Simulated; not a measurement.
## Zr2NO2 MXene monolayer in a perpendicular field

Wanted: the out-of-plane response of the Zr2NO2 MXene monolayer. A positive field points along +c.

Method: plane-wave DFT, PBE-D3(BJ), built-in PAW (set soft_1); PAW set soft_1.

### Step 1. The starting structure

The cell holds 5 atoms: 2 O, 2 Zr and 1 N. Its edges and angles: a = 3.217 Å, b = 3.217 Å, c = 41.025 Å, α = 90.0°, β = 90.0°, γ = 120.0°. Vacuum lies along c.

### Step 2. Relaxation

The starting cell is a guess, so the in-plane lattice and the atoms are relaxed first, with the slab cut off from its images along the normal.

input.yaml reads:

```yaml
crystal:
  lattice:
    - [3.2175, 0.0, 0.0]
    - [-1.60875, 2.7864367367, 0.0]
    - [0.0, 0.0, 41.0246026426]
  atoms:
    - { symbol: O, position: [0.3333333333, 0.6666666667, 0.4387611053] }
    - { symbol: Zr, position: [0.6666666667, 0.3333333333, 0.4690541847], spin: 1.0 }
    - { symbol: "N", position: [0.0, 0.0, 0.5] }
    - { symbol: Zr, position: [0.3333333333, 0.6666666667, 0.5309458153], spin: 1.0 }
    - { symbol: O, position: [0.6666666667, 0.3333333333, 0.5612388947] }
  periodic: [true, true, false]
magnetization:
  spin_polarized: true
kpoints:
  mp_grid: { grid: [12, 12, 1] }
hamiltonian:
  xc: pbe
  dispersion: d3bj
  pseudopotentials: { kind: paw, paw: { folder: soft_1 } }
scf:
  occupations: { method: fermi_dirac, width: 0.05 }
  convergence: { dr2_threshold: 1.0e-09 }
relax:
  f_tol: 0.004
  max_steps: 90
  cell: {}
output:
  write_potential: true
  write_density: true
  volumetric_format: npy
```

The run is started by

```console
> dft run input.yaml --threads 2 --pin off --max-ram 3072MiB --backend cpu --events-out ev --progress --plain --runs-dir out
```

Numbers of over 12 decimals in the logs are rounded to 6 here.

What it wrote:

```text
Warning: relax.cell: scf.convergence.dr2_threshold = 1e-9 eV is looser than the 2.2149504457e-10 eV advised for a relaxation that steers and ends on the stress (1e-10 eV for each atom of the cell: 5, times the square of relax.cell.stress_2d_tol = 0.05 N/m over 15.0 Å (the atoms' height at the walk's start and 5 Å past either face), 3.328e-2 GPa, over a crystal's default 0.05). What an SCF threshold leaves in a stress goes as its square root, and in the free energy as the threshold itself, and one threshold admits the most on a small cell: [figures from the program's tests cut] Set scf.convergence.dr2_threshold to 2.2149504457e-10 eV or tighter. [rest of the remark cut]
Engine: dft, aarch64-unknown-linux-gnu
Pseudopotentials: kind: paw
Pseudopotential: O, paw, valence charge 6, recommended cutoff 420 eV (normal), soft_1/O.paw
Pseudopotential: Zr, paw, valence charge 12, recommended cutoff 420 eV (normal), soft_1/Zr.paw
Pseudopotential: N, paw, valence charge 5, recommended cutoff 420 eV (normal), soft_1/N.paw
Functional definition: PBE
  parameter kappa = 0.804
  parameter beta = 0.066725
  exchange = pbe_x(kappa = kappa, mu = beta*pi^2/3)
  correlation = pbe_c(beta = beta)
Crystal: 5 atoms, lattice volume = 367.800 Å³
Basis set: ecut = 420 eV, 7325 PW (Γ), exchange–correlation on 48×48×576 points (8 copies of the dense FFT grid, shifted against one another)
Bands: 27, of which v1, the nominal top of the filled ones, is band 21 counted from 1 (20 counted from 0)
Symmetry: 12 space group operations
Space group: P-3m1 (ITA 164), of the structure as read, at distance tolerance 7.2e-5 Å
Magnetic group: BNS 164.85 (UNI 1315), of the structure as read, at distance tolerance 7.2e-5 Å
k-points: 19 of 144
Non-local potential: O, projectors of the file, l = 0: 2, l = 1: 2, l = 2: 1
Non-local potential: Zr, projectors of the file, l = 0: 3, l = 1: 2, l = 2: 2, l = 3: 1
Non-local potential: N, projectors of the file, l = 0: 2, l = 1: 2, l = 2: 1
PAW form: soft (Blöchl's): semilocal exchange-correlation on the pseudo side does not see the compensation charge
PAW one-centre angular grid: O, 110 points (default); XC on 64 Gauss nodes
PAW one-centre angular grid: Zr, 590 points (default); XC on 64 Gauss nodes
PAW one-centre angular grid: N, 110 points (default); XC on 64 Gauss nodes
Initial density: superposition of atomic densities (neutral atoms: chi_scale 0, normalization atom)
Starting moments: Σ|m| = 2 μB on 2 of 5 sites
Initial wavefunctions: pseudopotential atomic-orbital guess
Functional: x = pbe(κ = 0.804, μ = 0.219515), c = pbe(β = 0.066725)
SCF iter   1: F=—  HF=-9899.114271 eV  |F-HF|=—  |Δ(HF+E_count)|=         —  Δρ=3.58e-2 (↑3.58e-2 ↓3.42e-2)  dr2=2.14e1  dr2_m=1.89e-1  M=0.465 μB ∫|m|=0.635 μB  β_m=0.30  ethr=3.10e-3  ⟨swp⟩=14.2  Hψ=8027  notcnv=0
Mixer restart at iter 1: flushing history
preconditioner: auto → LDOS  [metal: Δε(μ)=0.073 eV  Ē_g=11.726 eV  σ=0.050 eV  W_gap=0.34  n_scr=24 (ndim 8)  ℏωp=9.7 eV  f_vac=0.793  D(μ)=0.58/eV (n_scr^D=6)]
spin=Collinear: LDOS preconditioning applied to the charge; magnetization (m = ρ↑ − ρ↓) channel mixes plain (no charge-response kernel on spin).
SCF iter   2: F=—  HF=-9894.552029 eV  |F-HF|=—  |Δ(HF+E_count)|=    4.56e0  Δρ=1.21e-2 (↑1.21e-2 ↓1.02e-2)  dr2=1.83e0  dr2_m=9.42e-2  M=0.420 μB ∫|m|=0.590 μB  β_m=0.35  ethr=3.10e-3  ⟨swp⟩=6.0  Hψ=3541  notcnv=0  defer=43
preconditioner: auto → Resta (q_TF=auto, 1.893 Å⁻¹)  ε∞=1.9  [insulator: Δε(μ)=0.160 eV  Ē_g=10.488 eV  σ=0.050 eV  W_gap=0.66  n_scr=24 (ndim 8)  ℏωp=9.7 eV  f_vac=0.798  D(μ)=0.73/eV (n_scr^D=6)  ε∞_Penn≈1.9  vacuum switching on, ρ_ref=8.0e-3 e/Å³]
spin=Collinear: Resta preconditioning applied to the charge; magnetization (m = ρ↑ − ρ↓) channel mixes plain (no charge-response kernel on spin).
SCF iter   3: F=—  HF=-9894.283965 eV  |F-HF|=—  |Δ(HF+E_count)|=   2.68e-1  Δρ=7.38e-3 (↑7.38e-3 ↓7.14e-3)  dr2=3.04e-1  dr2_m=3.93e-2  M=0.310 μB ∫|m|=0.462 μB  β_m=0.50  ethr=3.10e-3  ⟨swp⟩=3.4  Hψ=1989  notcnv=0  defer=42
SCF iter   4: F=—  HF=-9894.399573 eV  |F-HF|=—  |Δ(HF+E_count)|=   1.16e-1  Δρ=4.62e-3 (↑4.62e-3 ↓3.96e-3)  dr2=2.87e-1  dr2_m=1.48e-2  M=0.212 μB ∫|m|=0.324 μB  β_m=0.50  ethr=7.43e-4  ⟨swp⟩=3.6  Hψ=2413  notcnv=0  defer=40
SCF iter   5: F=—  HF=-9894.423852 eV  |F-HF|=—  |Δ(HF+E_count)|=         —  Δρ=1.60e-3 (↑1.60e-3 ↓9.93e-4)  dr2=7.75e-3  dr2_m=4.45e-3  M=0.064 μB ∫|m|=0.126 μB  β_m=0.50  ethr=7.00e-4  ⟨swp⟩=2.9  Hψ=1851  notcnv=0  defer=41
SCF iter   6: F=—  HF=-9894.426447 eV  |F-HF|=—  |Δ(HF+E_count)|=   2.60e-3  Δρ=7.71e-4 (↑7.71e-4 ↓6.98e-4)  dr2=6.05e-4  dr2_m=1.58e-3  M=0.042 μB ∫|m|=0.082 μB  β_m=0.75  ethr=1.89e-5  ⟨swp⟩=3.9  Hψ=2700  notcnv=0  defer=38
SCF iter   7: F=—  HF=-9894.428426 eV  |F-HF|=—  |Δ(HF+E_count)|=   1.98e-3  Δρ=2.53e-4 (↑2.12e-4 ↓2.53e-4)  dr2=3.17e-4  dr2_m=8.67e-5  M=0.009 μB ∫|m|=0.018 μB  β_m=0.72  ethr=1.48e-6  ⟨swp⟩=4.1  Hψ=2700  notcnv=0  defer=39
SCF iter   8: F=—  HF=-9894.428418 eV  |F-HF|=—  |Δ(HF+E_count)|=   7.49e-6  Δρ=8.46e-5 (↑8.46e-5 ↓6.72e-5)  dr2=2.95e-5  dr2_m=1.15e-5  M=0.003 μB ∫|m|=0.006 μB  β_m=0.86  ethr=7.73e-7  ⟨swp⟩=3.1  Hψ=1984  notcnv=0  defer=38
SCF iter   9: F=—  HF=-9894.428442 eV  |F-HF|=—  |Δ(HF+E_count)|=   2.41e-5  Δρ=2.55e-5 (↑1.39e-5 ↓2.55e-5)  dr2=4.73e-6  dr2_m=3.56e-7  M=0.001 μB ∫|m|=0.001 μB  β_m=0.78  ethr=7.20e-8  ⟨swp⟩=3.6  Hψ=2468  notcnv=0  defer=38
SCF iter  10: F=—  HF=-9894.428442 eV  |F-HF|=—  |Δ(HF+E_count)|=   4.35e-7  Δρ=7.17e-6 (↑7.17e-6 ↓4.89e-6)  dr2=1.52e-7  dr2_m=7.99e-8  M=0.000 μB ∫|m|=0.000 μB  β_m=0.84  ethr=1.15e-8  ⟨swp⟩=3.7  Hψ=2351  notcnv=0  defer=38
SCF iter  11: F=—  HF=-9894.428442 eV  |F-HF|=—  |Δ(HF+E_count)|=   1.54e-7  Δρ=2.12e-6 (↑2.12e-6 ↓1.42e-6)  dr2=1.90e-8  dr2_m=8.59e-9  M=0.000 μB ∫|m|=0.000 μB  β_m=0.92  ethr=3.71e-10  ⟨swp⟩=3.7  Hψ=2503  notcnv=0  defer=38
SCF iter  12: F=—  HF=-9894.428442 eV  |F-HF|=—  |Δ(HF+E_count)|=   1.33e-8  Δρ=8.53e-7 (↑8.53e-7 ↓8.11e-7)  dr2=5.92e-9  dr2_m=1.43e-9  M=0.000 μB ∫|m|=0.000 μB  β_m=0.93  ethr=4.64e-11  ⟨swp⟩=3.6  Hψ=2394  notcnv=0  defer=38
SCF iter  13: F=—  HF=-9894.428442 eV  |F-HF|=—  |Δ(HF+E_count)|=  4.78e-10  Δρ=6.80e-7 (↑6.80e-7 ↓2.64e-7)  dr2=5.02e-9  dr2_m=2.41e-10  M=0.000 μB ∫|m|=0.000 μB  β_m=0.83  ethr=1.44e-11  ⟨swp⟩=3.7  Hψ=2258  notcnv=0  defer=38
SCF iter  14: F=-9894.428442 eV  HF=-9894.428442 eV  |F-HF|=3.82e-11  |Δ(HF+E_count)|=  4.82e-10  Δρ=1.70e-7 (↑1.70e-7 ↓5.71e-8)  dr2=1.76e-10  dr2_m=2.79e-11  M=0.000 μB ∫|m|=0.000 μB  ethr=2.44e-12  ⟨swp⟩=10.8  Hψ=8286  notcnv=0
[...]
relax step   4: F+E_penalty+E_count = -9895.39563569 eV  Δ(F+E_penalty+E_count) = -3.361e-2 eV  max|allowed force component| = 3.300e-1 eV/Å  Δτ_max = 0.0999 Å  P = -0.558 N/m  Ω = 372.140 Å³  energy of the carried Pulay correction = -1.428e-3 eV  fix = [c, alpha, beta]  reactions: c -0.000 N/m  (11 SCF iters, accepted)
[...]
relax step   5: F+E_penalty+E_count = -9895.40566138 eV  Δ(F+E_penalty+E_count) = -1.003e-2 eV  max|allowed force component| = 1.294e-2 eV/Å  Δτ_max = 0.0361 Å  P = +0.004 N/m  Ω = 373.632 Å³  energy of the carried Pulay correction = -1.915e-3 eV  fix = [c, alpha, beta]  reactions: c +0.000 N/m  (9 SCF iters, accepted)
[...]
relax step   6: F+E_penalty+E_count = -9895.40561186 eV  Δ(F+E_penalty+E_count) = +4.952e-5 eV  max|allowed force component| = 2.292e-2 eV/Å  Δτ_max = 0.0024 Å  P = +0.047 N/m  Ω = 373.756 Å³  energy of the carried Pulay correction = -1.956e-3 eV  fix = [c, alpha, beta]  (7 SCF iters, rejected (line search))
[...]
relax step   7: F+E_penalty+E_count = -9895.40564571 eV  Δ(F+E_penalty+E_count) = +1.567e-5 eV  max|allowed force component| = 1.529e-3 eV/Å  Δτ_max = 0.0012 Å  P = +0.001 N/m  Ω = 373.729 Å³  energy of the carried Pulay correction = -1.947e-3 eV  fix = [c, alpha, beta]  reactions: c +0.000 N/m  (7 SCF iters, accepted)
Initial wavefunctions: pseudopotential atomic-orbital guess (no wavefunctions were taken with the density)
iter 1 solved again at ethr=7.80e-8 eV; its pass at ethr=3.10e-3 eV (dr2=3.20e-5 eV) is discarded
SCF iter   1: F=—  HF=-9895.407238 eV  |F-HF|=—  |Δ(HF+E_count)|=         —  Δρ=2.47e-5 (↑2.47e-5 ↓2.47e-5)  dr2=9.32e-7  dr2_m=2.18e-12  M=0.000 μB ∫|m|=0.000 μB  β_m=0.65  ethr=7.80e-8  ⟨swp⟩=7.7  Hψ=13660  notcnv=0
preconditioner: auto → LDOS  [metal: Δε(μ)=0.013 eV  Ē_g=10.474 eV  σ=0.050 eV  W_gap=0.06  n_scr=22 (ndim 8)  ℏωp=9.6 eV  f_vac=0.811  D(μ)=2.61/eV (n_scr^D=14)]
spin=Collinear: LDOS preconditioning applied to the charge; magnetization (m = ρ↑ − ρ↓) channel mixes plain (no charge-response kernel on spin).
SCF iter   2: F=—  HF=-9895.407651 eV  |F-HF|=—  |Δ(HF+E_count)|=   4.14e-4  Δρ=8.34e-6 (↑8.34e-6 ↓8.34e-6)  dr2=1.66e-7  dr2_m=1.43e-12  M=0.000 μB ∫|m|=0.000 μB  β_m=0.56  ethr=2.27e-9  ⟨swp⟩=3.7  Hψ=2407  notcnv=0
SCF iter   3: F=—  HF=-9895.407742 eV  |F-HF|=—  |Δ(HF+E_count)|=   9.01e-5  Δρ=3.25e-6 (↑3.25e-6 ↓3.25e-6)  dr2=2.20e-8  dr2_m=4.55e-13  M=0.000 μB ∫|m|=0.000 μB  β_m=0.72  ethr=4.05e-10  ⟨swp⟩=3.3  Hψ=1866  notcnv=0
SCF iter   4: F=—  HF=-9895.407771 eV  |F-HF|=—  |Δ(HF+E_count)|=   2.91e-5  Δρ=2.22e-7 (↑2.17e-7 ↓2.22e-7)  dr2=3.81e-10  dr2_m=1.03e-13  M=0.000 μB ∫|m|=0.000 μB  β_m=0.71  ethr=5.37e-11  ⟨swp⟩=4.2  Hψ=2532  notcnv=0
SCF iter   5: F=-9895.407771 eV  HF=-9895.407771 eV  |F-HF|=5.78e-9  |Δ(HF+E_count)|=   2.64e-7  Δρ=5.95e-8 (↑5.95e-8 ↓5.88e-8)  dr2=5.35e-11  dr2_m=3.67e-14  M=0.000 μB ∫|m|=0.000 μB  ethr=1.00e-12  ⟨swp⟩=14.5  Hψ=9111  notcnv=0
the starting moments were not kept: the SCF closed with an absolute magnetisation of 1.0e-6 μB, where they sum to 2 μB in size (2 sites). That is at most 0.1 of that sum. Measured as dr2_m measures the in/out step, that magnetisation stands 7.8e-14 eV from none, at or under the dr2_threshold of 1.0e-9 eV: it is no larger than a step whose dr2_m would equal this threshold.
SCF 8 converged in 5 iterations: F = -9895.407771 eV  dr2 = 5.35e-11
relax step   8: F+E_penalty+E_count = -9895.40777092 eV  Δ(F+E_penalty+E_count) = -2.125e-3 eV  max|allowed force component| = 1.342e-3 eV/Å  Δτ_max = 0.0000 Å  P = +0.047 N/m  Ω = 373.729 Å³  fix = [c, alpha, beta]  reactions: c +0.000 N/m  stress off target by 4.67e-2 N/m on what of the cell is left free  SCF on the basis re-selected at this cell (its energy is not comparable with the rows above)  (5 SCF iters)
basis re-selected at this cell: Δ(F+E_penalty+E_count) = -2.125e-3 eV, ΔP = +0.046 N/m vs the last step (what re-selecting the basis moved, of the pressure what is left beyond the Pulay correction that the steps carried, after the strain that the cell walked since its last selection, with what the two solves' SCF thresholds leave and, on support functions, any second-order correction that the steps lacked; it is no m [...]
WARN: The output density's exchange-correlation potential varies sharply where the density is thin. Do not read a vacuum level from v_tot or v_xc, or from such a field of the output density. On a cell that repeats whose density bears no net charge and no dipole along the vacuum's axis use v_es (v_loc + v_h of the components); under efield.dipole_correction with no amplitude use v_es + v_field, which holds any externa [...]
SCF converged after 5 iterations
Magnetization: 0.0000 μB (20.5000 up, 20.5000 down)
Absolute magnetization: 0.0000 μB (∫|ρ↑−ρ↓|, with the PAW one-centre terms)
Spin contamination: 0.0000 ħ² per cell (⟨S²⟩ above its minimum at these occupations)
Per-site moments (μB) at R_I (Å): [(2.5915429190578577e-8, 0.871585), (1.4770307207090376e-7, 0.871585), (-7.506673107185104e-8, 0.952582), (1.4770307209793763e-7, 0.871585), (2.591542920247345e-8, 0.871585)]
Free energy (F): -9895.407771 eV
Harris-Foulkes:  -9895.407771 eV  (|F-HF|=5.78e-9)
Internal energy: -9895.387688 eV  (E = F + TS)
E sigma→0 (E₀):  -9895.397730 eV
Entropy (-TS):   -0.020083 eV (-4.017 meV/atom)
Fermi energy:    -4.735905 eV
--- Per-component energies (eV) ---
  E_band       = -929.783564
  E_kinetic    = 1101.600617
  E_local      = -140494.177986  (includes V_loc(G=0)·N_el)
  E_nonlocal   = 284.954314
  E_hartree    = 69549.853945
  E_xc         = -515.521658
  E_vxc        = -628.196723  (∫ρ·V_xc dr)
  E_paw        = -6379.675318  (= ΣΔE_a)
  E_vpaw       = -293.673279  (= ΣTr[D̂ρ^β])
  E_aug_tail   = 0.002379  (compensation charges beyond the density's cutoff)
  E_ewald      = 66558.664794
  E_disp       = -1.088776  (pairwise vdW)
  E_smearing   = -0.020083  (= −TS)
  E_closure    = -0.000000  (closes the sum)
  Σ components = -9895.407771   (vs F -9895.407771, Δ=0.00e0)
--- Forces (eV/Å), atoms counted from 1 ---
  atom   1  O     -0.00000000    -0.00000000     0.00134207
  atom   2  Zr     0.00000000    -0.00000000    -0.00096650
  atom   3  N      0.00000000     0.00000000     0.00000000
  atom   4  Zr     0.00000000     0.00000000     0.00096650
  atom   5  O     -0.00000000     0.00000000    -0.00134207
  max |Σ_I F_I| component: 2.11e-30 eV/Å
--- 2D stress c σ (N/m, compression-positive) ---
        0.046714      -0.000000      -0.000000
       -0.000000       0.046714      -0.000000
       -0.000000      -0.000000       0.000000
  P = ½ c Tr σ = 0.0467 N/m
--- Band table (eV; the first three rows and the last of 38) ---
  k-point 0 ↑: bands = [... 17 lower, -8.2698, -7.8120, -7.8120, -4.2769, -4.2769, -3.9573, -2.6677, -2.6677, ... 2 higher]
  k-point 1 ↑: bands = [... 17 lower, -8.2262, -8.1002, -7.9646, -4.3542, -4.0566, -3.9393, -2.6278, -2.5199, ... 2 higher]
  k-point 2 ↑: bands = [... 17 lower, -8.9935, -8.2749, -7.9742, -4.7312, -3.6153, -3.5722, -2.4245, -2.3118, ... 2 higher]
  k-point 18 ↓: bands = [... 17 lower, -9.3426, -8.8660, -8.8660, -3.8513, -3.2442, -3.2442, -2.1950, -1.6807, ... 2 higher]
  the weakly bound empty levels are not read free of the cell's end (no_gap_told)
--- Relaxed structure (7 steps of the walk, 6 accepted, 1 SCFs on fresh bases) ---
  F+E_penalty+E_count = -9895.40777092 eV   max|allowed force component| = 1.342e-3 eV/Å   (the final SCF, on the basis selected at the relaxed cell)
  cell:  # Å, volume = 373.7289 Å³
    - [3.243328, 0, 0]
    - [-1.621664, 2.808804, 0]
    - [0, 0, 41.0246026426]
  atoms:
    - { symbol: O, position: [0.333333, 0.666667, 0.443198] }
    - { symbol: Zr, position: [0.666667, 0.333333, 0.467058] }
    - { symbol: N, position: [0, 0, 0.500000] }
    - { symbol: Zr, position: [0.333333, 0.666667, 0.532942] }
    - { symbol: O, position: [0.666667, 0.333333, 0.556802] }
```

Elapsed: 87 s, on 2 threads of Arm Neoverse V2, shared host; peak memory 0.78 GiB; 2.9 min of CPU time.

Relaxation path:

```tsv
step	energy less that of the first step (eV)	largest force component (eV/Å)	volume (Å³)
1	0.0000	4.8364	367.80
2	-0.7119	2.7516	374.82
3	-0.9336	0.2671	383.32
4	-0.9672	0.3300	372.14
5	-0.9772	0.0129	373.63
6	-0.9772	0.0229	373.76
7	-0.9772	0.0015	373.73
8*	-0.9793	0.0013	373.73
```

Relaxation steps marked * repeat the geometry before them on a plane-wave basis chosen anew for their cell, so energy and pressure can jump there. Relaxation step 6 was tried and not accepted.

Forces are held to the 12 operations that the run works with; a distortion that breaks them can't arise in this run.

```tsv
cell as run	before	after	change
a (Å)	3.217	3.243	+0.8 %
b (Å)	3.217	3.243	+0.8 %
```

The atoms that moved most (Å, along periodic axes as changes of fractional coordinates times the final cell, across vacuum about the mean position):

```tsv
atom	dx	dy	dz	length
O5	0.000	0.000	-0.182	0.182
O1	0.000	0.000	0.182	0.182
Zr2	0.000	0.000	-0.082	0.082
Zr4	0.000	0.000	0.082	0.082
```

The relaxed structure:

```xyz
5
Lattice="3.2433 0.0000 0.0000 -1.6217 2.8088 0.0000 0.0000 0.0000 41.0246" Properties=species:S:1:pos:R:3
O     0.0000    1.8725   18.1820
Zr    1.6217    0.9363   19.1608
N     0.0000    0.0000   20.5123
Zr    0.0000    1.8725   21.8638
O     1.6217    0.9363   22.8426
```

This step gave:

- energy at zero smearing: -9895.3977 eV

The lattice constant a goes from 3.217 to 3.243 Å.

[end of part 1 of 2]

[Logs are printed without paths, hosts, clocks, repeated set-up lines and the standing remarks that a program may print on its own settings, such as how far it seeks lower states.]

[Hosts, paths, dates, database ids (printed as entryN), source tags and the programs' standing remarks are cut or masked in the printed files.]

[Maps of the electrostatic potential energy from the program leave out the sawtooth potential of an applied field or a dipole correction, so their vacuum need not be flat; planar profiles and work functions include it.]
